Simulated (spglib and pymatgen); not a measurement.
**LaGa₃Pd₂: a form to analyse**

```yaml
crystal:
  lattice:
    - [5.44368, 0.00000, 0.00000]
    - [-2.72184, 4.71437, 0.00000]
    - [0.00000, 0.00000, 4.29021]
  atoms:
    - { symbol: La, position: [0.00000, 0.00000, 0.00000] }
    - { symbol: Ga, position: [0.50000, 0.00000, 0.50000] }
    - { symbol: Ga, position: [0.50000, 0.50000, 0.50000] }
    - { symbol: Ga, position: [0.00000, 0.50000, 0.50000] }
    - { symbol: Pd, position: [0.66667, 0.33333, 0.00000] }
    - { symbol: Pd, position: [0.33333, 0.66667, 0.00000] }
```

Q: Convert this structure to an XYZ file.

A: 
```xyz
6
Lattice="5.4437 0.0000 0.0000 -2.7218 4.7144 0.0000 0.0000 0.0000 4.2902" Properties=species:S:1:pos:R:3 pbc="T T T"
La     0.0000     0.0000     0.0000
Ga     2.7218     0.0000     2.1451
Ga     1.3609     2.3572     2.1451
Ga    -1.3609     2.3572     2.1451
Pd     2.7218     1.5715     0.0000
Pd     0.0000     3.1429     0.0000
```

Structure: Materials Project mp-21201, relaxed with DFT. Worked out with spglib and pymatgen to 0.01 Å.
